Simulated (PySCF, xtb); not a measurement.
C2H3ClO2Si, SMILES O1[SiH](Cl)OC=C1.

Harmonic wavenumbers (cm⁻¹) from xtb with GFN2-xTB at its own minimum, in rising order: 126, 138, 283, 476, 503, 573, 579, 717, 719, 748, 776, 819, 848, 1024, 1069, 1165, 1208, 1657, 2398, 3158, 3175.

Q: What does PySCF with PBE-D3(BJ)/def2-SVP give at its own minimum? (Estimate from the structure and the level; the computed values follow.)

A: 105, 173, 299, 487, 531, 566, 675, 705, 731, 790, 797, 835, 856, 1048, 1059, 1182, 1288, 1624, 2264, 3177, 3199. Paired by order, the mean absolute difference is 32 cm⁻¹ and the zero-point energies are 31.7 and 32.0 kcal/mol.
